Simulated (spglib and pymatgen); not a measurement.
Space group Fm-3m (No. 225); a = b = c = 8.755 Å, α = β = γ = 90.00°

| atom | site | symmetry | x | y | z |
|---|---|---|---|---|---|
| K | 8c | -43m | 0.2500 | 0.2500 | 0.2500 |
| Ag | 4b | m-3m | 0.5000 | 0.5000 | 0.5000 |
| Rh | 4a | m-3m | 0.0000 | 0.0000 | 0.0000 |
| F | 24e | 4m.m | 0.0000 | 0.0000 | 0.2313 |

Expand the sites to the full conventional cell.

40 atoms, in fractional coordinates:

| atom | x | y | z |
|---|---|---|---|
| K | 0.2500 | 0.2500 | 0.2500 |
| K | 0.2500 | 0.2500 | 0.7500 |
| K | 0.2500 | 0.7500 | 0.2500 |
| K | 0.2500 | 0.7500 | 0.7500 |
| K | 0.7500 | 0.2500 | 0.2500 |
| K | 0.7500 | 0.2500 | 0.7500 |
| K | 0.7500 | 0.7500 | 0.2500 |
| K | 0.7500 | 0.7500 | 0.7500 |
| Ag | 0.0000 | 0.0000 | 0.5000 |
| Ag | 0.0000 | 0.5000 | 0.0000 |
| Ag | 0.5000 | 0.0000 | 0.0000 |
| Ag | 0.5000 | 0.5000 | 0.5000 |
| Rh | 0.0000 | 0.0000 | 0.0000 |
| Rh | 0.0000 | 0.5000 | 0.5000 |
| Rh | 0.5000 | 0.0000 | 0.5000 |
| Rh | 0.5000 | 0.5000 | 0.0000 |
| F | 0.0000 | 0.0000 | 0.2313 |
| F | 0.0000 | 0.0000 | 0.7687 |
| F | 0.0000 | 0.2313 | 0.0000 |
| F | 0.0000 | 0.2687 | 0.5000 |
| F | 0.0000 | 0.5000 | 0.2687 |
| F | 0.0000 | 0.5000 | 0.7313 |
| F | 0.0000 | 0.7313 | 0.5000 |
| F | 0.0000 | 0.7687 | 0.0000 |
| F | 0.2313 | 0.0000 | 0.0000 |
| F | 0.2313 | 0.5000 | 0.5000 |
| F | 0.2687 | 0.0000 | 0.5000 |
| F | 0.2687 | 0.5000 | 0.0000 |
| F | 0.5000 | 0.0000 | 0.2687 |
| F | 0.5000 | 0.0000 | 0.7313 |
| F | 0.5000 | 0.2313 | 0.5000 |
| F | 0.5000 | 0.2687 | 0.0000 |
| F | 0.5000 | 0.5000 | 0.2313 |
| F | 0.5000 | 0.5000 | 0.7687 |
| F | 0.5000 | 0.7313 | 0.0000 |
| F | 0.5000 | 0.7687 | 0.5000 |
| F | 0.7313 | 0.0000 | 0.5000 |
| F | 0.7313 | 0.5000 | 0.0000 |
| F | 0.7687 | 0.0000 | 0.0000 |
| F | 0.7687 | 0.5000 | 0.5000 |

Coordinates from mp-1111950 of the Materials Project (computed, not measured). Worked out with spglib and pymatgen to 0.01 Å.
